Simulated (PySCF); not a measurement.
Gas-phase reaction: 3 TiCl₂(OH)₂ + 3 Cl₂ ⇌ 3 TiCl₄.H₂O + O₃

Method: PySCF energies plus ideal-gas RRHO corrections (1 bar). † marks an energy on the PBE0/def2-TZVP geometry and frequencies; other levels use their own. All species are closed-shell singlets. Adducts (TiCl₄.H₂O) have no counterpoise correction, and HF, PBE, BLYP, B3LYP and PBE0 lack dispersion. TiCl₂(OH)₂, TiCl₄.H₂O: computed as isolated molecules; such fragments, hydroxides, amides, oligomers or adducts are transient or little studied in the gas. The harmonic model lacks anharmonicity and excited electronic states, which grow with temperature; levels with a mode under 35 cm⁻¹ are left out. Strong static correlation: O₃. Soft modes under 120 cm⁻¹ make the harmonic entropy rough for TiCl₂(OH)₂, TiCl₄.H₂O.

ΔH° and ΔS° at 298 K: BLYP/def2-TZVP† 189 kJ, -297 J/K; PBE/def2-SVP 28 kJ, -306 J/K; PBE0/def2-SVP† 87 kJ, -297 J/K; r2SCAN/def2-TZVP† 104 kJ, -297 J/K; ωB97M-V/def2-TZVP† 196 kJ, -297 J/K; ωB97X-V/def2-TZVP† 201 kJ, -297 J/K.

Question: With the heat capacities included, give log10 K (1 bar) at 500, 1200, 1600, 1800, 2000 K from BLYP/def2-TZVP†, PBE/def2-SVP, PBE0/def2-SVP†, r2SCAN/def2-TZVP†, ωB97M-V/def2-TZVP†, ωB97X-V/def2-TZVP†.

Answer: 
| T (K) | BLYP/def2-TZVP† | PBE/def2-SVP | PBE0/def2-SVP† | r2SCAN/def2-TZVP† | ωB97M-V/def2-TZVP† | ωB97X-V/def2-TZVP† |
|---|---|---|---|---|---|---|
| 500 | -35.3 | -19.0 | -24.6 | -26.4 | -36.0 | -36.6 |
| 1200 | -23.7 | -17.2 | -19.3 | -20.0 | -24.0 | -24.2 |
| 1600 | -21.6 | -16.8 | -18.2 | -18.8 | -21.8 | -22.0 |
| 1800 | -20.8 | -16.6 | -17.9 | -18.3 | -21.0 | -21.2 |
| 2000 | -20.2 | -16.5 | -17.5 | -18.0 | -20.4 | -20.5 |
